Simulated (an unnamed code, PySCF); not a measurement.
Spin states of I3Nb (SMILES [I][Nb]([I])[I]), each relaxed with B3LYP-D3(BJ)/def2-TZVP.
State 1 (charge 0, multiplicity 3):
```xyz
4

Nb     0.053    -0.007     0.028
I     -2.127    -1.466    -0.349
I     -0.114     2.350    -1.170
I      2.129    -0.810     1.435
```
State 2 (charge 0, multiplicity 1):
```xyz
4

Nb    -0.01411     0.01652    -0.01415
I     -2.08313    -1.55017    -0.28849
I     -0.00796     2.37518    -1.13098
I      2.04721    -0.77456     1.37747
```

```csv
level,energy of the multiplicity-1 state less that of the multiplicity-3 state (eV),cost
SVWN5/def2-TZVPP,0.398,×0.6
PBE/def2-TZVPP,0.580,×1
PBE-D3(BJ)/def2-TZVPP,0.577,×1
PBE-D4/def2-TZVPP,0.576,×1
BLYP/def2-TZVPP,0.438,×1
BLYP-D3(BJ)/def2-TZVPP,0.429,×1
BLYP-D4/def2-TZVPP,0.430,×1
r2SCAN/def2-TZVPP,0.750,×2
r2SCAN-D3(BJ)/def2-TZVPP,0.750,×2
r2SCAN-D4/def2-TZVPP,0.750,×2
B97M-V/def2-TZVPP,0.531,×3
r2SCANh/def2-TZVPP,0.790,×2
B3LYP/def2-TZVPP,0.525,×1
B3LYP-D3(BJ)/def2-TZVPP,0.518,×1
B3LYP-D4/def2-TZVPP,0.518,×1
PBE0/def2-TZVPP,0.708,×1
PBE0-D3(BJ)/def2-TZVPP,0.705,×1
PBE0-D4/def2-TZVPP,0.704,×1
BHLYP/def2-TZVPP,0.656,×2
BHLYP-D3(BJ)/def2-TZVPP,0.649,×2
BHLYP-D4/def2-TZVPP,0.648,×2
CAM-B3LYP/def2-TZVPP,0.570,×2
CAM-B3LYP-D3(BJ)/def2-TZVPP,0.566,×2
CAM-B3LYP-D4/def2-TZVPP,0.566,×2
wB97X-V/def2-TZVPP,0.474,×4
wB97M-V/def2-TZVPP,0.474,×5
B2PLYP/def2-TZVPP,0.460,×2
B2PLYP-D3(BJ)/def2-TZVPP,0.456,×2
B2PLYP-D4/def2-TZVPP,0.457,×2
```

The rows run from 0.398 (SVWN5/def2-TZVPP) to 0.790 eV (r2SCANh/def2-TZVPP). The dispersion term adds -0.003 in PBE-D3(BJ), -0.004 in PBE-D4, -0.009 in BLYP-D3(BJ). The 13 functionals in def2-TZVPP without D3 or D4 span 0.391, from SVWN5 to r2SCANh.

Singlets are restricted, other states unrestricted; no spin–orbit coupling, no relativity up to Kr; see below for the cores. The largest T1 diagnostic is 0.023.

Correlated levels freeze the inner cores; with def2 sets outer-core shells near the valence are correlated too.

Doubts at one or more of the structures used: a restricted determinant that unrestricted orbitals would lower (B2PLYP/def2-TZVPP, B2PLYP-D3(BJ)/def2-TZVPP, B2PLYP-D4/def2-TZVPP).

Codes used: unnamed code; PySCF for the dispersion terms.  In def2 rows elements past Kr take small-core potentials, without spin–orbit coupling.

Costs are rough ratios of core time to PBE/def2-TZVPP (about 70 s over the structures, on one shared machine); a dash marks a level with no comparable run of its own.
